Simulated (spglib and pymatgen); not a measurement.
Simulated powder pattern, Cu Kα, λ = 1.54184 Å (kinematic, ideal powder, no thermal factors, no anomalous dispersion; the 14 strongest lines at most, above 1 %, up to 2θ = 90°):

| 2θ (°) | I/Imax (%) |
|---|---|
| 22.18 | 12 |
| 24.75 | 22 |
| 28.26 | 14 |
| 30.92 | 100 |
| 31.01 | 82 |
| 32.14 | 38 |
| 32.85 | 11 |
| 40.91 | 25 |
| 45.26 | 14 |
| 47.61 | 31 |
| 50.75 | 12 |
| 55.11 | 11 |
| 61.15 | 20 |
| 61.35 | 12 |

Problem. To which candidate does the pattern belong?
A) Ce5NiPb3, P6₃/mcm (No. 193), a = b = 9.6061 Å, c = 6.4198 Å, α = β = 90.00°, γ = 120.00°
B) Dy5NiPb3, P6₃/mcm (No. 193), a = b = 9.0892 Å, c = 6.7023 Å, α = β = 90.00°, γ = 120.00°
C) La5NiPb3, P6₃/mcm (No. 193), a = b = 9.6488 Å, c = 7.1951 Å, α = β = 90.00°, γ = 120.00°
D) La12Ni6Pb, Im-3 (No. 204), a = b = c = 10.2460 Å, α = β = γ = 90.00°

Solution. C, La5NiPb3, P6₃/mcm (No. 193), a = b = 9.6488 Å, c = 7.1951 Å, α = β = 90.00°, γ = 120.00°

Other candidates: Ce5NiPb3, DFT-relaxed, Materials Project mp-640447; Dy5NiPb3, DFT-relaxed, Materials Project mp-640372; La12Ni6Pb, DFT-relaxed, Materials Project mp-1211984.

Structure: Materials Project mp-542804, relaxed with DFT. Worked out with spglib and pymatgen to 0.01 Å.
